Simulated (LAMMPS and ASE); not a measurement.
Interatomic potentials scored against PBE on 6 thermal frames of a melt or glass made from Ti (hcp), 64 atoms, from CHGNet MD at 2430 K and 0 GPa (started from the melt; by its diffusion the run was liquid).

Reference: DFT, PBE, plane waves, the unnamed code's default PAW set, run with the unnamed code at one k-point, whose own sampling error enters the misses (most for metals); rms force 1.01 eV/Å, static pressure -1.9 GPa, which carries the basis error of a finite cutoff. Potentials ran in LAMMPS and ASE. The frames were drawn by CHGNet 0.3.0, which favours it. The MPtrj networks were trained on PBE and PBE+U, and their training set holds relaxations of crystals, many of these compositions among them. Potentials trained on another functional, or fitted to measurement, also carry the gap between that and the reference.

- MEAM Ti.meam.spline: classical MD, LAMMPS pair style meam/spline, file Ti.meam.spline
- fitted Lennard-Jones: Lennard-Jones 12-6 pair potential, with sigma and epsilon fitted to these very forces
- CHGNet r2SCAN: CHGNet transfer-learned on r2SCAN data
- SevenNet-l3i5: SevenNet-l3i5, trained on MPtrj
- SevenNet-0: SevenNet-0, trained on MPtrj
- CHGNet 0.3.0: CHGNet 0.3.0, trained on MPtrj (PBE and PBE+U)

### Question
Which of these can stand in for the reference forces here, and which do worse than predicting no force at all?

### Answer
Best of all: SevenNet-l3i5, 19 % of the rms force. Best of those that run as cheap classical or fitted potentials: fitted Lennard-Jones, 71 %. Within 20 %: SevenNet-l3i5, SevenNet-0. Worse than zero force: none. All, as per cent of the rms force: SevenNet-l3i5 19, SevenNet-0 20, CHGNet 0.3.0 32, CHGNet r2SCAN 39, fitted Lennard-Jones 71, MEAM Ti.meam.spline 89.
